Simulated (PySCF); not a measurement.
Gas-phase reaction: 2 SiH2F2 ⇌ SiHF + SiH3F + F2

Energies from PySCF, thermal terms from the rigid-rotor harmonic-oscillator model, ideal gas at 1 bar. † marks an energy on the PBE0/def2-TZVP geometry and frequencies; other levels use their own. 6-31G* has spherical d functions here. All species are closed-shell singlets. B3LYP is the form with VWN-RPA correlation. SiHF: computed as isolated molecules; such fragments, hydroxides, amides, oligomers or adducts are transient or little studied in the gas.

```tsv
level	ΔH°(298 K), kJ
B3LYP/def2-TZVP†	1002
HF/6-31G*	…
M06-2X/def2-TZVP†	1053
PBE/def2-SVP	932
PBE/def2-TZVP†	…
```

Task: What belongs in the gaps?

Result: 
- HF/6-31G*, ΔH°(298 K), kJ: 1051
- PBE/def2-TZVP†, ΔH°(298 K), kJ: 967
